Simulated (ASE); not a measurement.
SiC (wurtzite; 2H polytype), cell Si48C48, begun in the crystal structure [in the run: it stayed crystalline; mean temperature 1542 K (target 1500 K)]; MD at a mean temperature of 1542 K and a mean pressure of -0.1 GPa, 1.5 ps sampled (in preparation the cell's angles were held).

Q: Estimate the first peak of g(Si-Si); first peak of g(C-Si); coordination of C (bonds up to C-Si 2.54 Å) that the machine-learned potential CHGNet 0.3.0 (ASE) returns for this input.

A: 
first peak of g(Si-Si): 3.10 Å, height 5.4
first peak of g(C-Si): 1.89 Å, height 7.3
coordination of C (bonds up to C-Si 2.54 Å): 4.00 (4-fold 100 %)
